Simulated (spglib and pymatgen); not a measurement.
Simulated powder pattern, Cu Kα1, λ = 1.54056 Å (kinematic, ideal powder, no thermal factors, no anomalous dispersion; the 14 strongest lines at most, above 1 %, up to 2θ = 90°):

```
2θ (°)  I/Imax (%)
------  ----------
22.49           18
30.37           27
31.36           51
34.37           15
36.98           52
40.94           42
41.47           93
43.72          100
45.92           46
60.36           24
63.19           22
68.07           25
72.91           15
78.74           17
```

Pick the candidate that matches the pattern.
A) Sm(SiNi)2, I4/mmm (No. 139), a = b = 3.9968 Å, c = 9.5447 Å, α = β = γ = 90.00°
B) LaSiNi4, Cmmm (No. 65), a = 5.2138 Å, b = 8.2340 Å, c = 3.9495 Å, α = β = γ = 90.00°
C) La3(SiNi)4, Immm (No. 71), a = 4.1189 Å, b = 4.1723 Å, c = 23.5930 Å, α = β = γ = 90.00°
D) Sc(SiNi)2, I4/mmm (No. 139), a = b = 3.8054 Å, c = 9.4903 Å, α = β = γ = 90.00°

B, LaSiNi4, Cmmm (No. 65), a = 5.2138 Å, b = 8.2340 Å, c = 3.9495 Å, α = β = γ = 90.00°

Other candidates: Sc(SiNi)2, DFT-relaxed, Materials Project mp-3587; Sm(SiNi)2, DFT-relaxed, Materials Project mp-3939; La3(SiNi)4, DFT-relaxed, Materials Project mp-568370.

Coordinates from mp-1071627 of the Materials Project (computed, not measured). (spglib and pymatgen; tolerance 0.01 Å.)
